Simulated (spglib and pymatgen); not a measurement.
Simulated powder pattern, Co Kα, λ = 1.79026 Å (kinematic, ideal powder, no thermal factors, no anomalous dispersion; the 14 strongest lines at most, above 1 %, up to 2θ = 90°):

```
2θ (°)  I/Imax (%)
------  ----------
24.36           10
30.06           36
42.86           99
43.19          100
49.91          1.5
53.24          7.6
59.89          5.4
62.48           34
70.64          6.6
74.20          6.7
76.43          2.7
78.52           17
78.75           36
89.70           26
```

Task: Which structure gives this pattern?
A. ZrN, Fm-3m (No. 225), a = b = c = 4.5885 Å, α = β = γ = 90.00°
B. ZrAl3, I4/mmm (No. 139), a = b = 3.9951 Å, c = 17.2455 Å, α = β = γ = 90.00°
C. Zr2Al, P6₃/mmc (No. 194), a = b = 4.8998 Å, c = 5.9357 Å, α = β = 90.00°, γ = 120.00°
D. ZrS2, P-3m1 (No. 164), a = b = 3.6914 Å, c = 6.0411 Å, α = β = 90.00°, γ = 120.00°

Result: C, Zr2Al, P6₃/mmc (No. 194), a = b = 4.8998 Å, c = 5.9357 Å, α = β = 90.00°, γ = 120.00°

Other candidates: ZrN, DFT-relaxed, Materials Project mp-1352; ZrS2, DFT-relaxed, Materials Project mp-1186; ZrAl3, DFT-relaxed, Materials Project mp-395.

Coordinates from mp-2557 of the Materials Project (computed, not measured). (spglib and pymatgen; tolerance 0.01 Å.)
